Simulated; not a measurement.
**A self-consistent single point of VBiO4 (I4_1/a, 12 atoms in the cell) with the unnamed code**

Method of the run: revPBE, PAW files made with PBE (plane waves; the unnamed code).

The input file:

Input for the unnamed code:
```yaml
crystal:
  lattice:
    - [-2.56361600, 2.56361600, 5.80186100]
    - [2.56361600, -2.56361600, 5.80186100]
    - [2.56361600, 2.56361600, -5.80186100]
  atoms:
    - { symbol: V, position: [0.50000000, 0.50000000, 0.00000000] }
    - { symbol: V, position: [0.25000000, 0.75000000, 0.50000000] }
    - { symbol: Bi, position: [0.00000000, 0.00000000, 0.00000000] }
    - { symbol: Bi, position: [0.75000000, 0.25000000, 0.50000000] }
    - { symbol: O, position: [0.17085000, 0.56190000, 0.89101000] }
    - { symbol: O, position: [0.31190000, 0.92089000, 0.89105000] }
    - { symbol: O, position: [0.67089000, 0.27984000, 0.10899000] }
    - { symbol: O, position: [0.02984000, 0.42085000, 0.10895000] }
    - { symbol: O, position: [0.57915000, 0.68810000, 0.60899000] }
    - { symbol: O, position: [0.43810000, 0.32911000, 0.60895000] }
    - { symbol: O, position: [0.07911000, 0.97016000, 0.39101000] }
    - { symbol: O, position: [0.72016000, 0.82915000, 0.39105000] }
basis:
  ecutwfc: 420.0 eV
kpoints:
  mp_grid: { grid: [6, 6, 6], shift: [0.5, 0.5, 0.5] }
hamiltonian:
  xc: revpbe
  pseudopotentials: { paw: { folder: ./paw }, kind: paw }
scf:
  occupations: { method: fixed }
output:
  forces: true
  eigenvalues: true
  stress: true
```

Output (repeated stretches shortened):

```
WARN dft: RAYON_NUM_THREADS=1 ignored (pool sized by the plan → 1); use --threads N
Pseudopotentials: kind: paw
Pseudopotential: V, paw, valence charge 13
Pseudopotential: Bi, paw, valence charge 15
Pseudopotential: O, paw, valence charge 6
Crystal: 12 atoms, lattice volume = 152.522 Å³
Basis set: ecut = 420 eV, 2995 PW (Γ), exchange–correlation on 96×96×96 points (8 copies of the dense FFT grid, shifted against one another)
Bands: 64, of which v1, the nominal top of the filled ones, is band 52 counted from 1 (51 counted from 0)
Symmetry: 8 space group operations
Space group: I41/a (ITA 88), of the structure as read, at distance tolerance 5.3e-5 Å
k-points: 35 of 216
PAW frozen core: V, regenerated for the run's functional, and the local potential with it
PAW frozen core: Bi, regenerated for the run's functional, and the local potential with it
PAW frozen core: O, regenerated for the run's functional, and the local potential with it
Initial density: superposition of atomic densities (chi_scale 0.1, normalization cell, long waves kept (reshape's long-wave potential 0.01 eV rms))
Initial wavefunctions: pseudopotential atomic-orbital guess
Eigensolver: davidson
Functional: x = revpbe(κ = 1.245, μ = 0.2195149727645171), c = pbe(β = 0.06672455060314922)
SCF iter   1: F=—  HF=-35207.818972 eV  |F-HF|=—  |Δ(HF+E_count)|=         —  Δρ=7.96e-2  dr2=1.68e1  ethr=3.10e-3  ⟨swp⟩=4.0  Hψ=6521  notcnv=0  defer=274
all-band conjugate gradients solve this SCF's bands
preconditioner: auto → Resta (q_TF=auto, 2.560 Å⁻¹)
SCF iter   2: F=—  HF=-35206.407544 eV  |F-HF|=—  |Δ(HF+E_count)|=    1.41e0  Δρ=7.40e-2  dr2=8.26e0  ethr=3.10e-3  ⟨swp⟩=3.0  Hψ=4692  notcnv=0  defer=318
SCF iter   3: F=—  HF=-35205.378635 eV  |F-HF|=—  |Δ(HF+E_count)|=    1.03e0  Δρ=3.58e-2  dr2=2.45e0  ethr=3.10e-3  ⟨swp⟩=2.8  Hψ=4256  notcnv=0  defer=312
SCF iter   4: F=—  HF=-35205.210205 eV  |F-HF|=—  |Δ(HF+E_count)|=   1.68e-1  Δρ=1.51e-2  dr2=4.33e-1  ethr=2.35e-3  ⟨swp⟩=2.0  Hψ=2634  notcnv=0  defer=337
SCF iter   5: F=—  HF=-35205.226104 eV  |F-HF|=—  |Δ(HF+E_count)|=   1.59e-2  Δρ=4.47e-3  dr2=3.38e-2  ethr=4.16e-4  ⟨swp⟩=2.0  Hψ=2834  notcnv=0  defer=344
SCF iter   6: F=—  HF=-35205.242883 eV  |F-HF|=—  |Δ(HF+E_count)|=   1.68e-2  Δρ=8.23e-4  dr2=1.48e-3  ethr=3.25e-5  ⟨swp⟩=2.0  Hψ=2968  notcnv=0  defer=350
SCF iter   7: F=—  HF=-35205.245337 eV  |F-HF|=—  |Δ(HF+E_count)|=   2.45e-3  Δρ=2.62e-4  dr2=1.41e-4  ethr=1.42e-6  ⟨swp⟩=2.0  Hψ=3249  notcnv=0  defer=350
SCF iter   8: F=—  HF=-35205.245461 eV  |F-HF|=—  |Δ(HF+E_count)|=   1.24e-4  Δρ=1.01e-4  dr2=1.91e-5  ethr=1.36e-7  ⟨swp⟩=2.1  Hψ=3210  notcnv=0  defer=279
SCF iter   9: F=—  HF=-35205.245423 eV  |F-HF|=—  |Δ(HF+E_count)|=   3.85e-5  Δρ=1.80e-5  dr2=5.54e-7  ethr=1.84e-8  ⟨swp⟩=2.0  Hψ=2968  notcnv=0  defer=251
SCF iter  10: F=-35205.245424 eV  HF=-35205.245424 eV  |F-HF|=1.12e-8  |Δ(HF+E_count)|=   7.30e-7  Δρ=4.80e-6  dr2=3.98e-8  ethr=9.62e-11  ⟨swp⟩=10.4  Hψ=10797  notcnv=0
SCF 1 converged in 10 iterations: F = -35205.245424 eV  dr2 = 3.98e-8
SCF converged after 10 iterations
Free energy (F): -35205.245424 eV
Harris-Foulkes:  -35205.245424 eV  (|F-HF|=1.12e-8)
Internal energy: -35205.245424 eV  (E = F + TS)
E sigma→0 (E₀):  -35205.245424 eV
Fermi energy:    8.948720 eV
--- Per-component energies (eV) ---
  E_band       = -663.937955
  E_kinetic    = 2437.066514
  E_local      = -7679.476553  (includes V_loc(G=0)·N_el)
  E_nonlocal   = 1386.473486
  E_hartree    = 2906.265268
  E_xc         = -1113.145258
  E_vxc        = -1288.979627  (∫ρ·V_xc dr)
  E_paw        = -24899.952647  (= ΣΔE_a)
  E_vpaw       = -1331.553452  (= ΣTr[D̂ρ^β])
  E_aug_tail   = 0.008529  (compensation charges beyond the density's cutoff)
  E_ewald      = -8242.368471
  E_core_change = -0.116292  (= ΣΔE_core)
  E_smearing   = -0.000000  (= −TS)
  E_closure    = 0.000000  (closes the sum)
  Σ components = -35205.245424   (vs F -35205.245424, Δ=0.00e0)
--- Forces (eV/Å), atoms counted from 1 ---
  atom   1  V      0.00000000     0.00000000     0.00000000
  atom   2  V     -0.00000000     0.00000000     0.00000000
  atom   3  Bi     0.00000000     0.00000000     0.00000000
  atom   4  Bi    -0.00000000     0.00000000     0.00000000
  atom   5  O     -0.04317204     0.07937266     0.02041747
  atom   6  O     -0.07937266    -0.04317204     0.02041747
  atom   7  O      0.04317204    -0.07937266     0.02041747
  atom   8  O      0.07937266     0.04317204     0.02041747
  atom   9  O      0.04317204    -0.07937266    -0.02041747
  atom  10  O      0.07937266     0.04317204    -0.02041747
  atom  11  O     -0.04317204     0.07937266    -0.02041747
  atom  12  O     -0.07937266    -0.04317204    -0.02041747
  max |Σ_I F_I| component: 2.78e-17 eV/Å
--- Stress (GPa, compression-positive) ---
        6.389094       0.000000       0.000000
       -0.000000       6.389094      -0.000000
        0.000000      -0.000000       6.712149
  P = ⅓ Tr σ = 6.4968 GPa (64.968 kbar)
  The stress holds the Pulay correction. Without it, at fixed plane waves, as pw.x and ABINIT print it: P = 6.1249 GPa
--- Band table (eV; the first three rows and the last of 35) ---
  k-point 0: bands = ["-55.4572", "-55.4565", "-29.3396", "-29.3395", "-29.3374", "-29.3372", "-29.3204", "-29.3112", "-13.1406", "-13.1036", "-13.0934", "-13.0837", "-13.0709", "-13.0663", "-13.0600", "-13.0561", "-13.0520", "-13.0287", "-9.1224", [...]
  k-point 1: bands = ["-55.4570", "-55.4567", "-29.3396", "-29.3391", "-29.3384", "-29.3378", "-29.3181", "-29.3128", "-13.1438", "-13.1207", "-13.0887", "-13.0872", "-13.0705", "-13.0646", "-13.0560", "-13.0555", "-13.0459", "-13.0269", "-8.7288", [...]
  k-point 2: bands = ["-55.4569", "-55.4569", "-29.3392", "-29.3392", "-29.3385", "-29.3385", "-29.3153", "-29.3153", "-13.1384", "-13.1384", "-13.0867", "-13.0867", "-13.0686", "-13.0686", "-13.0555", "-13.0555", "-13.0330", "-13.0330", "-8.2537", [...]
  k-point 34: bands = ["-55.4569", "-55.4568", "-29.3412", "-29.3411", "-29.3357", "-29.3354", "-29.3163", "-29.3155", "-13.1338", "-13.1267", "-13.1210", "-13.1184", "-13.0685", "-13.0681", "-13.0345", "-13.0330", "-13.0246", "-13.0210", "-8.7696", [...]
```

The run converged in 10 iterations.

The starting cell comes from a database of computed structures (which also holds hypothetical and non-ambient phases and stackings), without a prior relaxation at this level. Its lattice was rescaled by a random factor within 2.5 % of one. Spin-orbit coupling is off. With a pressure of about 6 GPa the cell is away from its equilibrium volume at this level. The unnamed code's pressure includes its estimate of the finite-basis (Pulay) stress. The shifted mesh does not hold Γ, so a gap read on it misses any band edge there.
